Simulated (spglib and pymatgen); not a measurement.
Total pair distribution g(r) of the ideal crystal, all pairs weighted alike, broadened by a Gaussian of σ = 0.08 Å:

```
r (Å) | g(r)
      2.7 |  0.00
      2.8 | # 0.20
      2.9 | ########### 2.53
      3.0 | ############################## 6.66
      3.1 | ################# 3.69
      3.2 | ## 0.43
      3.3 |  0.01
      3.4 |  0.00
      3.5 |  0.00
      3.6 |  0.00
      3.7 |  0.05
      3.8 | #### 0.93
      3.9 | ################## 3.94
      4.0 | ################ 3.57
      4.1 | ### 0.69
      4.2 |  0.03
      4.3 | # 0.11
      4.4 | ###### 1.26
      4.5 | ############## 3.01
      4.6 | ####### 1.50
      4.7 | # 0.16
      4.8 |  0.00
      4.9 |  0.00
      5.0 |  0.00
      5.1 |  0.00
      5.2 |  0.00
      5.3 |  0.01
      5.4 | ## 0.43
      5.5 | ############ 2.68
      5.6 | ################ 3.65
      5.7 | ##### 1.07
      5.8 | # 0.15
      5.9 | #### 0.83
      6.0 | ######## 1.70
```

Q: Pick the candidate that matches the pair distribution.
A. TmIn, Pm-3m (No. 221), a = b = c = 3.6967 Å, α = β = γ = 90.00°
B. TmHg, Pm-3m (No. 221), a = b = c = 3.6444 Å, α = β = γ = 90.00°
C. TmI3, P6₃/mmc (No. 194), a = b = 10.9806 Å, c = 3.9397 Å, α = β = 90.00°, γ = 120.00°
D. TmMg, Pm-3m (No. 221), a = b = c = 3.7470 Å, α = β = γ = 90.00°

A: C, TmI3, P6₃/mmc (No. 194), a = b = 10.9806 Å, c = 3.9397 Å, α = β = 90.00°, γ = 120.00°

Other candidates: TmHg, DFT-relaxed, Materials Project mp-11475; TmMg, DFT-relaxed, Materials Project mp-1505; TmIn, DFT-relaxed, Materials Project mp-20848.

The structure is the DFT-relaxed one (GGA, GGA+U or r2SCAN) of Materials Project entry mp-865353. (spglib and pymatgen; tolerance 0.01 Å.)
